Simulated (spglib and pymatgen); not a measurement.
Space group Pnma (No. 62); a = 7.3362 Å, b = 11.6123 Å, c = 11.6889 Å, α = β = γ = 90.00°

```csv
atom,site,symmetry,x,y,z
Ba,8d,1,0.0786,0.0782,0.1398
Ba,4c,.m.,0.0969,0.2500,0.7672
Al,8d,1,0.0582,0.1249,0.4647
P,8d,1,0.1519,0.5561,0.3885
P,4c,.m.,0.1959,0.7500,0.0279
P,4c,.m.,0.4114,0.2500,0.1670
```

**Question.** Compute the powder pattern for Cu Kα radiation (λ = 1.54184 Å).

**Answer.** Simulated powder pattern, Cu Kα, λ = 1.54184 Å (kinematic, ideal powder, no thermal factors, no anomalous dispersion; the 30 strongest lines at most, above 1 %, up to 2θ = 90°):

```tsv
2θ (°)	d (Å)	I/Imax (%)	hkl
14.25	6.214	19	(101)
15.16	5.844	15	(002)
21.57	4.119	12	(022)
24.09	3.694	31	(013)
24.22	3.675	82	(031)
24.26	3.668	20	(200)
25.47	3.498	31	(210)
25.89	3.441	43	(103)
27.03	3.299	30	(113)
27.14	3.285	20	(131)
29.77	3.001	19	(212)
29.81	2.997	87	(221)
30.19	2.960	12	(123)
30.26	2.954	100	(132)
33.55	2.671	42	(203)
34.36	2.610	40	(024)
34.55	2.596	21	(231)
39.31	2.292	16	(015)
39.97	2.256	13	(302)
40.37	2.234	24	(241)
40.59	2.223	14	(134)
44.43	2.039	15	(313)
46.04	1.971	13	(205)
46.12	1.968	23	(234)
46.95	1.935	20	(060)
49.01	1.859	14	(116)
49.94	1.826	12	(333)
58.73	1.572	14	(236)
58.93	1.567	11	(263)
64.65	1.442	15	(434)
```

The structure is the DFT-relaxed one (GGA, GGA+U or r2SCAN) of Materials Project entry mp-1202948. Worked out with spglib and pymatgen to 0.01 Å.
